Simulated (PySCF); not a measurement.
Gas-phase reaction: 2 GeCl₂ + 3 F₂ = 2 GeF₃ + 2 Cl₂

Computed with PySCF and rigid-rotor harmonic-oscillator thermochemistry at 1 bar. † marks an energy on the PBE0/def2-TZVP geometry and frequencies; other levels use their own. Open shells (unrestricted): GeF₃ (multiplicity 2); the rest are closed-shell singlets. B3LYP is the form with VWN-RPA correlation. Ge: all electrons, no relativistic terms. GeF₃: computed as isolated molecules; such fragments, hydroxides, amides, oligomers or adducts are transient or little studied in the gas. The harmonic model lacks anharmonicity and excited electronic states, which grow with temperature; levels with a mode under 35 cm⁻¹ are left out.

| level | ΔE electronic, kJ | ΔH°(298 K), kJ | ΔS°(298 K), J/K | ΔG°(1000 K), kJ |
|---|---|---|---|---|
| B3LYP/def2-TZVP† | -1131 | -1126 | -151 | -978 |
| BLYP/def2-TZVP† | -1067 | -1062 | -151 | -915 |
| M06-2X/def2-TZVP† | -1279 | -1274 | -151 | -1127 |
| PBE/def2-SVP | -1018 | -1013 | -147 | -870 |
| PBE0/def2-TZVP | -1152 | -1147 | -151 | -1000 |
| ωB97M-V/def2-TZVP† | -1154 | -1149 | -151 | -1002 |
ΔH° is lowest at M06-2X/def2-TZVP† and highest at PBE/def2-SVP. No reference value is set beside these.
